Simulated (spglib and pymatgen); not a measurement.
**ZnCu₂SiSe₄: a form to analyse**

Space group I-42m (No. 121); a = b = 5.5913 Å, c = 11.1905 Å, α = β = γ = 90.00°

```tsv
atom	site	symmetry	x	y	z
Zn	2a	-42m	0.0000	0.0000	0.0000
Si	2b	-42m	0.0000	0.0000	0.5000
Cu	4d	-4..	0.0000	0.5000	0.2500
Se	8i	..m	0.2637	0.2637	0.1255
```

Task: Compute the powder pattern for Fe Kα radiation (λ = 1.93735 Å).

Result: Simulated powder pattern, Fe Kα, λ = 1.93735 Å (kinematic, ideal powder, no thermal factors, no anomalous dispersion; the 30 strongest lines at most, above 1 %, up to 2θ = 90°):

```tsv
2θ (°)	I/Imax (%)	hkl
34.92	100	(112)
36.38	2.2	(103)
40.55	1.2	(200)
46.77	3.0	(211)
58.66	45	(204)
58.68	22	(220)
63.59	1.2	(301)
70.10	14	(116)
70.14	26	(312)
85.14	1.2	(323)
87.66	3.9	(008)
87.73	7.3	(400)
```

Coordinates from mp-1232397 of the Materials Project (computed, not measured). (spglib and pymatgen; tolerance 0.01 Å.)
